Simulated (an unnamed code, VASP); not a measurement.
# Cross-check of SiSn2 between VASP and the unnamed code, part 2 of 2

Wanted: the spread between two codes on one cell, functional and k mesh. The cell is generated by rule, not measured, and may not be a known phase. The cell is taken from a series of runs on this material, whose earlier steps may have relaxed, scaled, displaced or heated it; both programs get it as it stands.

VASP 6.6.1 and the unnamed code.

So far. Step 2 (VASP: single point, PBEsol, pair 1): The run ends at a pressure of -1.21 GPa, with forces up to 1.2 eV/Å. Step 3 (unnamed code: single point, PBEsol, pair 1): The run ends at a pressure of -1.13 GPa, with forces up to 1.2 eV/Å.

### 5. VASP: single point, PBEsol, pair 2

Level of this step: PBEsol; plane waves and PAW (Si, Sn_d); invented cell (VASP).

A single point takes one fixed geometry, so differences don't come from the geometry; what else differs is listed under the comparison.

Contents of INCAR:

```
SYSTEM = SiSn2
PREC = Accurate
ENCUT = 500
EDIFF = 1E-06
NELM = 120
ISMEAR = 1
SIGMA = 0.2
LREAL = .FALSE.
ALGO = Normal
GGA = PS
NBANDS = 79
LORBIT = 11
LWAVE = .FALSE.
LCHARG = .FALSE.
ISIF = 2
LASPH = .TRUE.
GGA_COMPAT = .FALSE.
KPAR = 2
```

Contents of POSCAR:

```
SiSn2
1.0
    5.7670116997      5.7670116997      0.0000000000
    5.7670116997      0.0000000000      5.7670116997
    5.7670116997      0.0000000000     -5.7670116997
Si Sn
4 8
Direct
    0.0000000000      0.9472796630      0.0000000000
    0.0000000000      0.5527203370      0.5000000000
    0.5000000000      0.1972796630      0.7500000000
    0.5000000000      0.8027203370      0.2500000000
    0.1887534585      0.1495522808      0.9056232708
    0.3112465415      0.6004477192      0.3443767292
    0.7500000000      0.1801755516      0.8750000000
    0.7500000000      0.5698244484      0.3750000000
    0.3112465415      0.5883057393      0.8443767292
    0.1887534585      0.1616942607      0.4056232708
    0.7500000000      0.1801755516      0.3750000000
    0.7500000000      0.5698244484      0.8750000000
```

Contents of KPOINTS:

```
Automatic mesh
0
Gamma
6 6 6
0 0 0
```

Potentials, in the order of the species: Si and Sn_d (PBE family, release 64).

Command:

```console
$ mpirun -np 2 vasp_std
```

Numbers of over 12 decimals in the logs are rounded to 6 here.

What it wrote:

```text
[banner, memory and clock lines left out]
running    2 mpi-ranks, on    1 nodes
[...]
[... a notice as in an earlier step ...]

 LDA part: xc-table for (Slater+PW92), standard interpolation
 POSCAR, INCAR and KPOINTS ok, starting setup
[...]
entering main loop
       N       E                     dE             d eps       ncg     rms          rms(c)
DAV:   1     0.140062508155E+04    0.14006E+04   -0.57433E+04  7653   0.205E+03
DAV:   2     0.189414136706E+03   -0.12112E+04   -0.11823E+04  7268   0.605E+02
DAV:   3    -0.336217815333E+02   -0.22304E+03   -0.21317E+03  7940   0.214E+02
DAV:   4    -0.502916709936E+02   -0.16670E+02   -0.16171E+02  8472   0.607E+01
[...]
DAV:  12    -0.497642344162E+02    0.18355E-04   -0.93436E-05  8152   0.789E-02    0.131E-02
DAV:  13    -0.497642363583E+02   -0.19421E-05   -0.25700E-05  8129   0.228E-02    0.558E-03
DAV:  14    -0.497642363493E+02    0.90004E-08   -0.46722E-06  6151   0.139E-02
   1 F= -.49764236E+02 E0= -.49762083E+02  d E =-.645999E-02
```

Parts of OUTCAR (step 5):

```text
  Total       -6.3302938     -0.8972630     -6.3302938      0.0000000      0.0000000      2.2306469
  in kB      -26.4394220     -3.7475535    -26.4394220      0.0000000      0.0000000      9.3166315
  external PRESSURE =     -18.8754658 kB  Pullay stress =       0.0000000 kB

 POSITION                                       TOTAL-FORCE (eV/Angst)
 -----------------------------------------------------------------------------------
      5.46297      0.00000      5.46297         0.358576     -0.812611      0.358576
      6.07105      0.00000      0.30404        -0.358576     -0.812611     -0.358576
      8.34648      2.88351     -3.18754         0.358576      0.812611      0.358576
      8.95456      2.88351      3.18754        -0.358576      0.812611     -0.358576
      7.17375      1.08854     -4.36027        -0.186239     -1.402150     -0.186239
      7.24378      1.79496      1.47676         0.186239      1.402150      0.186239
     10.41047      4.32526     -4.00706         0.487584     -0.000000      0.487584
      9.77407      4.32526      1.12355        -0.487584     -0.000000     -0.487584
     10.05726      1.79496     -1.47676        -0.186239      1.402150     -0.186239
      4.36027      1.08854     -1.40674         0.186239     -1.402150      0.186239
      7.52696      4.32526     -1.12355         0.487584     -0.000000      0.487584
     12.65758      4.32526     -1.75995        -0.487584      0.000000     -0.487584
 -----------------------------------------------------------------------------------
    total drift:                               -0.000000     -0.000000      0.000000

  FREE ENERGIE OF THE ION-ELECTRON SYSTEM (eV)
  ---------------------------------------------------
  free  energy   TOTEN  =       -49.7642363493 eV

  energy  without entropy=      -49.7577763602  energy(sigma->0) =      -49.76208302

[... 2 parts as in an earlier step ...]

[... 1 further part left out ...]
[key lines of the parts left out:]
E-fermi :   4.8418
```

The run ends at a pressure of -1.89 GPa, with forces up to 1.4 eV/Å.

### 6. The unnamed code: single point, PBEsol, pair 2

The same cell, functional, mesh and smearing now go to the unnamed code, which takes its cutoff from its data sets.

The cell is taken from a series of runs on this material, whose earlier steps may have relaxed, scaled, displaced or heated it; both programs get it as it stands.

Contents of input.yaml:

```yaml
crystal:
  lattice:
    - [5.7670116997, 5.7670116997, 0.0]
    - [5.7670116997, 0.0, 5.7670116997]
    - [5.7670116997, 0.0, -5.7670116997]
  atoms:
    - { symbol: Si, position: [0.0, -0.052720337, 0.0] }
    - { symbol: Si, position: [0.0, 0.552720337, 0.5] }
    - { symbol: Si, position: [0.5, 0.197279663, 0.75] }
    - { symbol: Si, position: [0.5, 0.802720337, 0.25] }
    - { symbol: Sn, position: [0.1887534585, 0.1495522808, 0.9056232708] }
    - { symbol: Sn, position: [0.3112465415, 0.6004477192, 0.3443767292] }
    - { symbol: Sn, position: [0.75, 0.1801755516, 0.875] }
    - { symbol: Sn, position: [0.75, 0.5698244484, 0.375] }
    - { symbol: Sn, position: [0.3112465415, 0.5883057393, 0.8443767292] }
    - { symbol: Sn, position: [0.1887534585, 0.1616942607, 0.4056232708] }
    - { symbol: Sn, position: [0.75, 0.1801755516, 0.375] }
    - { symbol: Sn, position: [0.75, 0.5698244484, 0.875] }
kpoints:
  mp_grid: { grid: [6, 6, 6] }
hamiltonian:
  xc: pbesol
scf:
  occupations: { method: methfessel_paxton, width: 0.2 }
output:
  forces: true
  stress: true
  eigenvalues: true
```

Command:

```console
$ dft run input.yaml --threads 8 --pin off --max-ram 14336MiB --backend cpu --events-out ev --progress --plain --runs-dir out
```

What it wrote:

```text
[...]
Crystal: 12 atoms, lattice volume = 383.603 Å³
Basis set: ecut = 420 eV, 7583 PW (Γ), exchange–correlation on 120×120×120 points (8 copies of the dense FFT grid, shifted against one another)
Bands: 77, of which v1, the nominal top of the filled ones, is band 64 counted from 1 (63 counted from 0)
Symmetry: 8 space group operations
[...]
k-points: 46 of 216
[...]
k-point 0: bands = [... 60 lower, 6.2197, 6.5551, 6.6842, 7.0545, 7.1548, 7.2255, 7.4622, 7.6371, ... 9 higher]
  k-point 1: bands = [... 60 lower, 6.2180, 6.4487, 6.4677, 6.8573, 7.1412, 7.1680, 7.4489, 7.7163, ... 9 higher]
  k-point 2: bands = [... 60 lower, 5.9541, 6.0271, 6.1004, 6.3852, 6.9261, 7.0854, 7.2792, 7.3362, ... 9 higher]
  k-point 45: bands = [... 60 lower, 5.0899, 5.1603, 5.9808, 6.4267, 6.7442, 7.1386, 7.1660, 7.3290, ... 9 higher]
[key lines of the parts left out:]
SCF converged after 8 iterations
Free energy (F): -50076.903049 eV
Fermi energy:    6.489989 eV
P = ⅓ Tr σ = -1.8249 GPa (-18.249 kbar)
```

Run time: 12 s. Hardware: 8 threads of Arm Neoverse V2, shared host; peak memory 2.2 GiB.

The run ends at a pressure of -1.82 GPa, with forces up to 1.4 eV/Å.

### 7. Comparison

Both answers:

| quantity | unnamed code | VASP | difference |
| --- | --- | --- | --- |
| pressure (GPa) | -1.82 | -1.89 | +0.06 |

Forces on 7 of the 12 atoms, those with the largest forces and the largest differences (eV/Å; atoms numbered as in POSCAR):

| atom | unnamed code x, y, z | VASP x, y, z |
| --- | --- | --- |
| Si1 | 0.360, -0.820, 0.360 | 0.359, -0.813, 0.359 |
| Si3 | 0.360, 0.820, 0.360 | 0.359, 0.813, 0.359 |
| Si4 | -0.360, 0.820, -0.360 | -0.359, 0.813, -0.359 |
| Sn5 | -0.188, -1.408, -0.188 | -0.186, -1.402, -0.186 |
| Sn6 | 0.188, 1.408, 0.188 | 0.186, 1.402, 0.186 |
| Sn9 | -0.188, 1.408, -0.188 | -0.186, 1.402, -0.186 |
| Sn10 | 0.188, -1.408, 0.188 | 0.186, -1.402, 0.186 |

The forces differ by 3.4 meV/Å r.m.s., which is 0.6 % of the r.m.s. force of 0.617 eV/Å (both taken over all components).

### 8. The unnamed code: single point, PBEsol, pair 3

With cell and atoms fixed, the geometry can't cause a difference; cores, projectors, grids and the points listed under the comparison can.

The cell is taken from a series of runs on this material, whose earlier steps may have relaxed, scaled, displaced or heated it; both programs get it as it stands.

Contents of input.yaml:

```yaml
crystal:
  lattice:
    - [5.7670116997, 5.7670116997, 0.0]
    - [5.7670116997, 0.0, 5.7670116997]
    - [5.7670116997, 0.0, -5.7670116997]
  atoms:
    - { symbol: Si, position: [0.0, -0.0702937827, 0.0] }
    - { symbol: Si, position: [0.0, 0.5702937827, 0.5] }
    - { symbol: Si, position: [0.5, 0.1797062173, 0.75] }
    - { symbol: Si, position: [0.5, 0.8202937827, 0.25] }
    - { symbol: Sn, position: [0.1683379447, 0.1577363744, 0.9158310277] }
    - { symbol: Sn, position: [0.3316620553, 0.5922636256, 0.3341689723] }
    - { symbol: Sn, position: [0.75, 0.1985674021, 0.875] }
    - { symbol: Sn, position: [0.75, 0.5514325979, 0.375] }
    - { symbol: Sn, position: [0.3316620553, 0.5760743191, 0.8341689723] }
    - { symbol: Sn, position: [0.1683379447, 0.1739256809, 0.4158310277] }
    - { symbol: Sn, position: [0.75, 0.1985674021, 0.375] }
    - { symbol: Sn, position: [0.75, 0.5514325979, 0.875] }
kpoints:
  mp_grid: { grid: [6, 6, 6] }
hamiltonian:
  xc: pbesol
scf:
  occupations: { method: methfessel_paxton, width: 0.2 }
output:
  forces: true
  stress: true
  eigenvalues: true
```

What it wrote:

```text
[...]
Crystal: 12 atoms, lattice volume = 383.603 Å³
Basis set: ecut = 420 eV, 7583 PW (Γ), exchange–correlation on 120×120×120 points (8 copies of the dense FFT grid, shifted against one another)
Bands: 77, of which v1, the nominal top of the filled ones, is band 64 counted from 1 (63 counted from 0)
Symmetry: 8 space group operations
[...]
k-points: 46 of 216
[...]
k-point 0: bands = [... 60 lower, 6.0766, 6.5826, 6.8391, 6.9133, 6.9770, 7.1702, 7.3435, 7.4527, ... 9 higher]
  k-point 1: bands = [... 60 lower, 5.9650, 6.3899, 6.4795, 6.8934, 7.0460, 7.3166, 7.3805, 7.4215, ... 9 higher]
  k-point 2: bands = [... 60 lower, 5.8239, 6.0030, 6.0819, 6.3925, 7.0039, 7.0536, 7.3974, 7.4305, ... 9 higher]
  k-point 45: bands = [... 60 lower, 5.1701, 5.2956, 5.7825, 6.3979, 6.7480, 6.8492, 7.3413, 7.3665, ... 9 higher]
[key lines of the parts left out:]
SCF converged after 7 iterations
Free energy (F): -50077.250588 eV
Fermi energy:    6.469578 eV
P = ⅓ Tr σ = -2.0701 GPa (-20.701 kbar)
```

Elapsed: 11 s, on 8 threads of Arm Neoverse V2, shared host; peak memory 2.1 GiB.

The run ends at a pressure of -2.07 GPa, with forces up to 1.5 eV/Å.

### 9. VASP: single point, PBEsol, pair 3

The same cell, functional, mesh and smearing now go to VASP, with its own data sets.

INCAR is that of step 5.

Contents of POSCAR:

```
SiSn2
1.0
    5.7670116997      5.7670116997      0.0000000000
    5.7670116997      0.0000000000      5.7670116997
    5.7670116997      0.0000000000     -5.7670116997
Si Sn
4 8
Direct
    0.0000000000      0.9297062173      0.0000000000
    0.0000000000      0.5702937827      0.5000000000
    0.5000000000      0.1797062173      0.7500000000
    0.5000000000      0.8202937827      0.2500000000
    0.1683379447      0.1577363744      0.9158310276
    0.3316620553      0.5922636256      0.3341689724
    0.7500000000      0.1985674021      0.8750000000
    0.7500000000      0.5514325979      0.3750000000
    0.3316620553      0.5760743191      0.8341689724
    0.1683379447      0.1739256809      0.4158310276
    0.7500000000      0.1985674021      0.3750000000
    0.7500000000      0.5514325979      0.8750000000
```

KPOINTS is that of step 5.

Command:

```console
$ mpirun -np 2 vasp_std
```

What it wrote:

```text
[... set-up lines as in an earlier step ...]
 entering main loop
       N       E                     dE             d eps       ncg     rms          rms(c)
DAV:   1     0.139919606692E+04    0.13992E+04   -0.57381E+04  7601   0.205E+03
DAV:   2     0.190561856785E+03   -0.12086E+04   -0.11788E+04  7268   0.605E+02
DAV:   3    -0.336285607464E+02   -0.22419E+03   -0.21452E+03  7930   0.215E+02
DAV:   4    -0.504562043248E+02   -0.16828E+02   -0.16351E+02  8544   0.610E+01
[...]
DAV:  12    -0.501112297997E+02    0.65269E-05   -0.51618E-05  8286   0.633E-02    0.108E-02
DAV:  13    -0.501112326853E+02   -0.28856E-05   -0.16455E-05  7921   0.262E-02    0.441E-03
DAV:  14    -0.501112329447E+02   -0.25938E-06   -0.24838E-06  6089   0.135E-02
   1 F= -.50111233E+02 E0= -.50108709E+02  d E =-.757253E-02
```

Parts of OUTCAR (step 9):

```text
  Total       -7.2275262     -0.7874477     -7.2275262      0.0000000     -0.0000000      2.9096791
  in kB      -30.1868477     -3.2888933    -30.1868477      0.0000000     -0.0000000     12.1527114
  external PRESSURE =     -21.2208629 kB  Pullay stress =       0.0000000 kB

 POSITION                                       TOTAL-FORCE (eV/Angst)
 -----------------------------------------------------------------------------------
      5.36163      0.00000      5.36163         0.747226     -1.113553      0.747226
      6.17240      0.00000      0.40539        -0.747226     -1.113553     -0.747226
      8.24513      2.88351     -3.28889         0.747226      1.113553      0.747226
      9.05590      2.88351      3.28889        -0.747226      1.113553     -0.747226
      7.16208      0.97081     -4.37194        -0.274576     -1.354506     -0.274576
      7.25545      1.91270      1.48843         0.274576      1.354506      0.274576
     10.51653      4.32526     -3.90099        -0.323356      0.000000     -0.323356
      9.66801      4.32526      1.01749         0.323356      0.000000      0.323356
     10.04559      1.91270     -1.48843        -0.274576      1.354506     -0.274576
      4.37194      0.97081     -1.39507         0.274576     -1.354506      0.274576
      7.63303      4.32526     -1.01749        -0.323356      0.000000     -0.323356
     12.55151      4.32526     -1.86602         0.323356      0.000000      0.323356
 -----------------------------------------------------------------------------------
    total drift:                                0.000000      0.000000      0.000000

  FREE ENERGIE OF THE ION-ELECTRON SYSTEM (eV)
  ---------------------------------------------------
  free  energy   TOTEN  =       -50.1112329447 eV

  energy  without entropy=      -50.1036604193  energy(sigma->0) =      -50.10870877

[... 2 parts as in an earlier step ...]

[... 1 further part left out ...]
[key lines of the parts left out:]
E-fermi :   4.8211
```

The run ends at a pressure of -2.12 GPa, with forces up to 1.5 eV/Å.

### 10. Differences

The two programs side by side:

| quantity | unnamed code | VASP | difference |
| --- | --- | --- | --- |
| pressure (GPa) | -2.07 | -2.12 | +0.05 |

Forces on 7 of the 12 atoms, those with the largest forces and the largest differences (eV/Å; atoms numbered as in POSCAR):

| atom | unnamed code x, y, z | VASP x, y, z |
| --- | --- | --- |
| Si1 | 0.750, -1.122, 0.750 | 0.747, -1.114, 0.747 |
| Si2 | -0.750, -1.122, -0.750 | -0.747, -1.114, -0.747 |
| Si3 | 0.750, 1.122, 0.750 | 0.747, 1.114, 0.747 |
| Si4 | -0.750, 1.122, -0.750 | -0.747, 1.114, -0.747 |
| Sn5 | -0.277, -1.361, -0.277 | -0.275, -1.355, -0.275 |
| Sn6 | 0.277, 1.361, 0.277 | 0.275, 1.355, 0.275 |
| Sn10 | 0.277, -1.361, 0.277 | 0.275, -1.355, 0.275 |

The forces differ by 4.1 meV/Å r.m.s., which is 0.6 % of the r.m.s. force of 0.711 eV/Å (both taken over all components).

### 11. Outcome

```
r.m.s. force difference (single point, PBEsol, pair 1) : 0.50 % of the r.m.s. force
r.m.s. force difference (single point, PBEsol, pair 2) : 0.56 % of the r.m.s. force
r.m.s. force difference (single point, PBEsol, pair 3) : 0.57 % of the r.m.s. force
```

What this shows: The r.m.s. force difference is 0.57 % of the r.m.s. force (single point, PBEsol, pair 3), within the 3 % picked in this series as the mark of a large difference. 1 further pair of this series is not shown here. How closely two codes agree says nothing of how well the functional describes the real material.

[Lines on the potential files, build, host, timing and source positions are cut from VASP's logs without a mark.]

[Logs are printed without paths, hosts, clocks, repeated set-up lines and the standing remarks that a program may print on its own settings, such as how far it seeks lower states.]

[Hosts, paths, dates, database ids (printed as entryN), source tags and the programs' standing remarks are cut or masked in the printed files.]

[VASP runs that did not converge can be left out without a line of their own.]
